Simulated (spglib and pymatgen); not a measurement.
# Ho$_{3}$Ga$_{8}$Ir$_{3}$: a form to analyse

An unreduced description of a crystal follows.

```xyz
14
Lattice="-2.0972 4.9518 6.1126 2.0972 -4.9518 6.1126 2.0972 4.9518 6.1126" Properties=species:S:1:pos:R:3 pbc="T T T"
Ga     2.3556     1.2187    13.3371
Ga     2.3556     0.3803     7.7083
Ga     2.3556    -2.1581     7.7083
Ga     0.2585     5.3321     9.7863
Ga     0.2585     1.9553     7.2245
Ga     0.2585     2.7938     9.7863
Ga     2.3556     1.2187    10.2701
Ga     0.2585     1.9553     4.1575
Ho     2.3556     4.0629    15.8106
Ho     2.3556     4.0629    11.8036
Ho     2.3556     4.0629     7.7965
Ir     0.2585     4.0629     5.6910
Ir     0.2585     6.8962    11.8036
Ir     0.2585     1.2297    11.8036
```

Determine the space group and list the independent atoms.

Orthorhombic, point group mmm, Pearson symbol oI28; the primitive cell holds 14 atoms. Sites, in one of the equivalent choices of origin:

Space group Immm (No. 71); a = 4.1943 Å, b = 9.9037 Å, c = 12.2251 Å, α = 90.00°, β = 90.00°, γ = 90.00°

```json
[
 {"atom": "Ho", "site": "2c", "symmetry": "mmm", "x": "0.0000", "y": "0.0000", "z": "0.5000"},
 {"atom": "Ho", "site": "4i", "symmetry": "mm2", "x": "0.0000", "y": "0.0000", "z": "0.1722"},
 {"atom": "Ga", "site": "8l", "symmetry": "m..", "x": "0.0000", "y": "0.2872", "z": "0.3746"},
 {"atom": "Ga", "site": "8l", "symmetry": "m..", "x": "0.0000", "y": "0.3719", "z": "0.1650"},
 {"atom": "Ir", "site": "2b", "symmetry": "mmm", "x": "0.5000", "y": "0.0000", "z": "0.0000"},
 {"atom": "Ir", "site": "4g", "symmetry": "m2m", "x": "0.0000", "y": "0.2139", "z": "0.0000"}
]
```

Coordinates from mp-1104277 of the Materials Project (computed, not measured). Analysis: spglib and pymatgen, 0.01 Å.
